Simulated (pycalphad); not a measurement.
Source of the numbers: pycalphad with the COST 507 light-alloy database (1999); pressure 1 atm. The data set is of 1999 and partly superseded. Phase fractions are per mole of atoms.

Question: Give the equilibrium state of Mo-13.03Ti (wt.%) at 2427 °C.

Answer: liquid, fraction 0.717, with 14.6 Ti wt.%; bcc, fraction 0.283, with 9.3 Ti wt.%.
